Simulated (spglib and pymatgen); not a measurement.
Space group Imma (No. 74); a = 4.740 Å, b = 7.729 Å, c = 7.661 Å, α = β = γ = 90.00°

```csv
atom,site,symmetry,x,y,z
Sr,4e,mm2,0.0000,0.2500,0.0535
Zn,8h,m..,0.0000,0.0689,0.6636
```

Decompose the zone-centre vibrations into irreducible representations and say which are IR or Raman active.

Point group mmm, 6 atoms in the primitive cell, 18 modes. Γ = 3Ag + B1g + 2B2g + 3B3g + Au + 3B1u + 3B2u + 2B3u. Acoustic: B1u + B2u + B3u. IR active: 2B1u + 2B2u + B3u. Raman active: 3Ag + B1g + 2B2g + 3B3g. Silent: Au. (Labels as in phonopy's character tables, standard setting.)

Structure: Materials Project mp-569426, relaxed with DFT. Worked out with spglib and pymatgen to 0.01 Å.
